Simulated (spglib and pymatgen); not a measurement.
# LuAl$_{3}$ in Pm-3m

Space group Pm-3m (No. 221); a = 4.1685 Å, b = 4.1685 Å, c = 4.1685 Å, α = 90.00°, β = 90.00°, γ = 90.00°

```json
[
 {"atom": "Lu", "site": "1a", "symmetry": "m-3m", "x": "0.0000", "y": "0.0000", "z": "0.0000"},
 {"atom": "Al", "site": "3c", "symmetry": "4/mm.m", "x": "0.0000", "y": "0.5000", "z": "0.5000"}
]
```

### Question
Expand the sites to the full conventional cell.

### Answer
4 atoms, in fractional coordinates:

| atom | x | y | z |
|---|---|---|---|
| Lu | 0.0000 | 0.0000 | 0.0000 |
| Al | 0.0000 | 0.5000 | 0.5000 |
| Al | 0.5000 | 0.0000 | 0.5000 |
| Al | 0.5000 | 0.5000 | 0.0000 |

The structure is the DFT-relaxed one (GGA, GGA+U or r2SCAN) of Materials Project entry mp-2805. (spglib and pymatgen; tolerance 0.01 Å.)
